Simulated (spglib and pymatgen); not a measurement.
**CaRuO₃ in Pnma**

Space group Pnma (No. 62); a = 5.5476 Å, b = 7.6701 Å, c = 5.3523 Å, α = 90.00°, β = 90.00°, γ = 90.00°

```
atom  site  symmetry       x       y       z
----  ----  --------  ------  ------  ------
Ca      4c       .m.  0.0589  0.2500  0.9847
Ru      4b        -1  0.0000  0.0000  0.5000
O       8d         1  0.2027  0.5474  0.1983
O       4c       .m.  0.4739  0.2500  0.0941
```

Task: What layers does a cut along (010) meet, and what is the surface unit cell?

Result: Surface mesh 5.352 Å × 5.548 Å, angle 90.0°, area 29.69 Å². The stacking repeats (up to a lateral shift) every 7.670 Å. Layers (atoms within 0.1 Å grouped), per mesh:

```
layer  height (Å)   atoms  formal charge  gap to next (Å)
-----  ----------  ------  -------------  ---------------
1            0.00  Ca2 O2              0             1.55
2            1.55      O2             -4             0.36
3            1.92     Ru2             +8             0.36
4            2.28      O2             -4             1.55
5            3.84  Ca2 O2              0             1.55
6            5.39      O2             -4             0.36
7            5.75     Ru2             +8             0.36
8            6.12      O2             -4             1.55
```

With formal charges Ca +2, Ru +4, O -2: the layers are charged, but a repeat unit that starts at layer 1 has no dipole, Tasker type II (non-polar for that cut).

Structure: Materials Project mp-20947, relaxed with DFT. Worked out with spglib and pymatgen to 0.01 Å.
